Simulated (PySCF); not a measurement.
AlCl2, SMILES [Cl][Al+][Cl], charge +1. Atoms are numbered in the order given.

```xyz
3

Al     0.0000     0.0000     0.0000
Cl     0.0000     0.0000    -1.9927
Cl     0.0000     0.0000     1.9927
```
Charge +1, spin multiplicity 1.

Geometry optimised at ωB97X-D3(BJ)/def2-TZVP. The multiplicity is an assumed one; other spin states were not compared. The isomer is the one that the SMILES or the coordinates give; other isomers of the formula were not compared.

All values below come from TDDFT-PBE/def2-SVPD run with PySCF.

Vertical excitations; the highest root listed may be one member of a degenerate set. Gas-phase values at a fixed geometry. State labels are in the subgroup D2h.

Problem. Estimate the UV-visible absorptions. (An estimate is asked for; the answer gives what the named calculation found.)

Solution. 
```tsv
state	symmetry	energy (eV)	λ (nm)	f	main pairs
S1	B2g	5.08	244	0.000	HOMO−1→LUMO (degenerate set)
S2	B3g	5.08	244	0.000	HOMO→LUMO (degenerate set)
S3	B2u	5.46	227	0.038	HOMO−3→LUMO (degenerate set)
S4	B3u	5.46	227	0.038	HOMO−2→LUMO (degenerate set)
S5	Au	6.66	186	0.000	HOMO→LUMO+2 50 %, HOMO−1→LUMO+1 50 %
S6	Au	6.72	184	0.000	HOMO−1→LUMO+1, HOMO→LUMO+2 (degenerate set)
S7	B1u	6.72	184	0.000	HOMO−1→LUMO+2, HOMO→LUMO+1 (degenerate set)
S8	B1u	6.87	180	0.002	HOMO−4→LUMO 52 %, HOMO→LUMO+1 24 %, HOMO−1→LUMO+2 24 %
S9	B1g	6.96	178	0.000	HOMO−3→LUMO+2 50 %, HOMO−2→LUMO+1 50 %
S10	B1g	6.98	178	0.000	HOMO−2→LUMO+1 50 %, HOMO−3→LUMO+2 50 %
T1	B2g	4.79	259	0	HOMO−1→LUMO (degenerate set)
T2	B3g	4.79	259	0	HOMO→LUMO (degenerate set)
T3	B3u	4.98	249	0	HOMO−2→LUMO (degenerate set)
T4	B2u	4.98	249	0	HOMO−3→LUMO (degenerate set)
```
Triplets are in the Tamm–Dancoff approximation, which puts them higher than full response would, so one can lie above its singlet here.
